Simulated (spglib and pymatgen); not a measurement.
# Pr(In$_{2}$Au)$_{2}$: one structure

Space group Pnma (No. 62); a = 18.962 Å, b = 4.736 Å, c = 7.508 Å, α = β = γ = 90.00°

```
atom  site  symmetry       x       y       z
----  ----  --------  ------  ------  ------
Pr      4c       .m.  0.1417  0.7500  0.0262
In      4c       .m.  0.1883  0.2500  0.7344
In      4c       .m.  0.0687  0.7500  0.4915
In      4c       .m.  0.1849  0.2500  0.3256
In      4c       .m.  0.0352  0.2500  0.8507
Au      4c       .m.  0.0395  0.2500  0.2426
Au      4c       .m.  0.2810  0.2500  0.0327
```

Problem. List the spots of the zero-order Laue zone for the beam along [110].

Solution. one of each Friedel pair, out to 0.70 1/Å (kinematic intensities, thin crystal, no double diffraction; above 0.5 % of the strongest):

```csv
hkl,g (1/Å),d (Å),I (%)
1 -1 1,0.255,3.919,0.6
1 -1 -1,0.255,3.919,0.6
002,0.266,3.754,1.2
1 -1 2,0.344,2.907,23
1 -1 -2,0.344,2.907,23
1 -1 3,0.455,2.198,21
1 -1 -3,0.455,2.198,21
2 -2 1,0.455,2.197,1.1
2 -2 -1,0.455,2.197,1.1
2 -2 2,0.510,1.960,7.1
2 -2 -2,0.510,1.960,7.1
004,0.533,1.877,100
2 -2 4,0.688,1.454,0.8
2 -2 -4,0.688,1.454,0.8
1 -1 5,0.701,1.427,1.2
1 -1 -5,0.701,1.427,1.2
```

The structure is the DFT-relaxed one (GGA, GGA+U or r2SCAN) of Materials Project entry mp-607514. (spglib and pymatgen; tolerance 0.01 Å.)
